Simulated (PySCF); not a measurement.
Gas-phase reaction: 3 Si2H6 → 2 c-Si3H6 + 6 H

Energies from PySCF, thermal terms from the rigid-rotor harmonic-oscillator model, ideal gas at 1 bar. † marks an energy on the PBE0/def2-TZVP geometry and frequencies. Open shells (unrestricted): H (multiplicity 2); the rest are closed-shell singlets. c-Si3H6: computed as isolated molecules; such fragments, hydroxides, amides, oligomers or adducts are transient or little studied in the gas.

PBE0/def2-SVP† gives ΔH°(298 K) = 1519 kJ.

**Question.** What do PBE0/def2-QZVP†, LDA/def2-TZVP†, PBE/def2-TZVP† give?

**Answer.** PBE0/def2-QZVP†: 1531 kJ; LDA/def2-TZVP†: 1626 kJ; PBE/def2-TZVP†: 1502 kJ. For scale, ΔH°(298 K) is 1519 kJ at this level, 1606 kJ at ωB97M-V/def2-TZVP†, and runs from 1369 to 1635 kJ over the 19 levels computed.
